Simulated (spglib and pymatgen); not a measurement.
Simulated powder pattern, Co Kα, λ = 1.79026 Å (kinematic, ideal powder, no thermal factors, no anomalous dispersion; the 14 strongest lines at most, above 1 %, up to 2θ = 90°):

```
2θ (°)  I/Imax (%)
------  ----------
19.83           20
20.47           28
21.14           48
21.40           27
25.49           24
29.74           35
30.25           23
30.70           93
31.11           52
32.42          100
40.18           17
40.47           20
41.05           36
52.20           20
```

Problem. Pick the candidate that matches the pattern.
A) LiFeHSO5, P2₁/c (No. 14), a = 9.5121 Å, b = 5.4623 Å, c = 7.3487 Å, α = γ = 90.00°, β = 109.35°
B) LiFeSO4F, P-1 (No. 2), a = 5.2524 Å, b = 5.5965 Å, c = 7.4030 Å, α = 107.25°, β = 107.29°, γ = 97.07°
C) LiZnSO4F, Pnma (No. 62), a = 7.5648 Å, b = 6.3750 Å, c = 7.5792 Å, α = β = γ = 90.00°
D) LiCuSO4F, C2/c (No. 15), a = 13.0357 Å, b = 6.1605 Å, c = 10.1892 Å, α = γ = 90.00°, β = 116.30°

Solution. B, LiFeSO4F, P-1 (No. 2), a = 5.2524 Å, b = 5.5965 Å, c = 7.4030 Å, α = 107.25°, β = 107.29°, γ = 97.07°

Other candidates: LiCuSO4F, DFT-relaxed, Materials Project mp-1195676; LiZnSO4F, DFT-relaxed, Materials Project mp-1203440; LiFeHSO5, DFT-relaxed, Materials Project mp-943462.

The structure is the DFT-relaxed one (GGA, GGA+U or r2SCAN) of Materials Project entry mp-943492. Worked out with spglib and pymatgen to 0.01 Å.
